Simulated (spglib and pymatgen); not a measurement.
Total pair distribution g(r) of the ideal crystal, all pairs weighted alike, broadened by a Gaussian of σ = 0.08 Å:

```
r (Å) | g(r)
      2.7 |  0.00
      2.8 |  0.01
      2.9 | ## 0.33
      3.0 | ################ 2.85
      3.1 | ############################## 5.18
      3.2 | ############ 1.99
      3.3 | ## 0.38
      3.4 | ######## 1.44
      3.5 | ########### 1.93
      3.6 | #### 0.76
      3.7 | ######## 1.31
      3.8 | ######### 1.60
      3.9 | ### 0.45
      4.0 | ### 0.60
      4.1 | ############## 2.50
      4.2 | ############# 2.28
      4.3 | ### 0.44
      4.4 |  0.02
      4.5 |  0.00
      4.6 |  0.00
      4.7 |  0.07
      4.8 | ##### 0.83
      4.9 | ############ 2.09
      5.0 | ######## 1.43
      5.1 | ######## 1.35
      5.2 | ######## 1.44
      5.3 | #### 0.62
      5.4 |  0.07
      5.5 |  0.00
      5.6 | # 0.13
      5.7 | ######## 1.33
      5.8 | ################# 2.97
      5.9 | ######## 1.39
      6.0 | # 0.14
```

**Question.** To which candidate does the pair distribution belong?
(A) Cs3Bi, Fm-3m (No. 225), a = b = c = 9.3932 Å, α = β = γ = 90.00°
(B) InBi, P4/nmm, origin choice 1 (No. 129), a = b = 4.9108 Å, c = 5.2223 Å, α = β = γ = 90.00°
(C) Bi2Se3, R-3m, hexagonal axes (No. 166), a = b = 4.1914 Å, c = 29.9287 Å, α = β = 90.00°, γ = 120.00°
(D) BiSb, R3m, hexagonal axes (No. 160), a = b = 4.4526 Å, c = 11.9255 Å, α = β = 90.00°, γ = 120.00°

**Answer.** B, InBi, P4/nmm, origin choice 1 (No. 129), a = b = 4.9108 Å, c = 5.2223 Å, α = β = γ = 90.00°

Other candidates: Cs3Bi, DFT-relaxed, Materials Project mp-635413; Bi2Se3, DFT-relaxed, Materials Project mp-541837; BiSb, DFT-relaxed, Materials Project mp-1227290.

The structure is the DFT-relaxed one (GGA, GGA+U or r2SCAN) of Materials Project entry mp-23313. By spglib and pymatgen, symprec 0.01 Å.
